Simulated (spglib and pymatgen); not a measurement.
Space group Pnma (No. 62); a = 6.6965 Å, b = 4.1033 Å, c = 6.9586 Å, α = β = γ = 90.00°

```json
[
 {"atom": "Lu", "site": "4c", "symmetry": ".m.", "x": "0.0136", "y": "0.7500", "z": "0.3073"},
 {"atom": "Co", "site": "4c", "symmetry": ".m.", "x": "0.1476", "y": "0.2500", "z": "0.0595"},
 {"atom": "Si", "site": "4c", "symmetry": ".m.", "x": "0.3006", "y": "0.2500", "z": "0.3921"}
]
```

All Co atoms are moved by 0.15 Å along [110], the rest is kept.

**Question.** Which space group has the crystal after this change?

**Answer.** Monoclinic, point group m (order 2, from 8), Pearson symbol mP12. Geometry alone; nothing is said of energy. Sites in one of the equivalent settings:

Space group Pc (No. 7); a = 4.1033 Å, b = 6.9586 Å, c = 6.6965 Å, α = β = γ = 90.00°

```tsv
atom	site	symmetry	x	y	z
Lu	2a	1	0.7500	0.4427	0.0136
Lu	2a	1	0.2500	0.0573	0.9864
Co	2a	1	0.7309	0.1905	0.3333
Co	2a	1	0.2309	0.6905	0.1285
Si	2a	1	0.7500	0.1421	0.6994
Si	2a	1	0.2500	0.3579	0.3006
```

Coordinates from mp-1102787 of the Materials Project (computed, not measured). Analysis: spglib and pymatgen, 0.01 Å.
